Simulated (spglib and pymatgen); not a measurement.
## Ti3Sn: a form to analyse

Space group Cmcm (No. 63); a = 5.733 Å, b = 10.497 Å, c = 4.741 Å, α = 90.00°, β = 90.00°, γ = 90.00°

```json
[
 {"atom": "Ti", "site": "4c", "symmetry": "m2m", "x": "0.0000", "y": "0.1791", "z": "0.2500"},
 {"atom": "Ti", "site": "8g", "symmetry": "..m", "x": "0.2588", "y": "0.4268", "z": "0.2500"},
 {"atom": "Sn", "site": "4c", "symmetry": "m2m", "x": "0.0000", "y": "0.6673", "z": "0.2500"}
]
```

Which reflections appear in the electron diffraction pattern down [211]?

one of each Friedel pair, out to 0.93 1/Å (kinematic intensities, thin crystal, no double diffraction; above 0.5 % of the strongest):

```
hkl      g (1/Å)  d (Å)  I (%)
-------  -------  -----  -----
1 -1 -1    0.290  3.451    8.5
1 -3 1     0.396  2.527    2.3
0 2 -2     0.463  2.161    1.1
2 -4 0     0.517  1.936    3.3
2 -2 -2    0.580  1.725     74
1 1 -3     0.663  1.508    3.3
3 -5 -1    0.738  1.354    7.7
2 -6 2     0.791  1.264    100
1 -5 3     0.811  1.233    3.3
3 -7 1     0.874  1.145    1.5
2 0 -4     0.913  1.095    2.4
0 4 -4     0.926  1.080    8.6
```

The structure is the DFT-relaxed one (GGA, GGA+U or r2SCAN) of Materials Project entry mp-1079460. (spglib and pymatgen; tolerance 0.01 Å.)
